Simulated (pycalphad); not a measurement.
An equivalent pycalphad script:

```python
from pycalphad import Database, equilibrium, calculate, variables as v
import numpy as np
db = Database('COST507.tdb')
comps = ['MN', 'AL', 'VA']
phases = ['AL11MN4', 'AL12MN', 'AL4MN', 'AL6MN', 'AL8MN5_D810', 'BCC_A2', 'CBCC_A12', 'CUB_A13', 'FCC_A1', 'HCP_A3', 'LIQUID']
eq = equilibrium(db, comps, phases, {v.X('AL'): 0.27, v.T: np.arange(2200, 499, -50), v.P: 101325, v.N: 1}, output=['HM', 'SM'])
```

CALPHAD calculation (pycalphad, COST 507 light-alloy database (1999)), 1 atm. The database dates from 1999; later assessments differ in places, in temperatures and in the compounds included. Phase fractions are per mole of atoms. Diffusion is slow at the low end, where real alloys seldom reach equilibrium.

Results at three of the temperatures:

```
T = 2100.00 K, P = 101325 Pa, N = 1 mol of atoms
G = -161568 J/mol, H = 71603 J/mol, S = 111.03 J/(mol K)  (SER reference)
chemical potentials (J/mol): Mn -160138, Al -165435
phase             fraction      x(Mn)      x(Al)
LIQUID              1.0000     0.7300     0.2700
```

```
T = 1700.00 K, P = 101325 Pa, N = 1 mol of atoms
G = -118933 J/mol, H = 54158 J/mol, S = 101.82 J/(mol K)  (SER reference)
chemical potentials (J/mol): Mn -115072, Al -129372
phase             fraction      x(Mn)      x(Al)
LIQUID              1.0000     0.7300     0.2700
```

```
T = 950.00 K, P = 101325 Pa, N = 1 mol of atoms
G = -58856 J/mol, H = 1665 J/mol, S = 63.71 J/(mol K)  (SER reference)
chemical potentials (J/mol): Mn -51125, Al -79757
phase             fraction      x(Mn)      x(Al)
CUB_A13             1.0000     0.7300     0.2700
```

Changes of the phase set, refined by bisection:

```json
[
 {"T (K)": "1571.7", "phases above": "LIQUID", "phases below": "BCC_A2 + LIQUID"},
 {"T (K)": "1565.0", "phases above": "BCC_A2 + LIQUID", "phases below": "BCC_A2"},
 {"T (K)": "1279.8", "phases above": "BCC_A2", "phases below": "BCC_A2 + CUB_A13"},
 {"T (K)": "1275.6", "phases above": "BCC_A2 + CUB_A13", "phases below": "CUB_A13"}
]
```

BCC_A2 is bcc; CUB_A13 is β-Mn. The hcp model here describes the intermediate ε phase of Al-Mn.
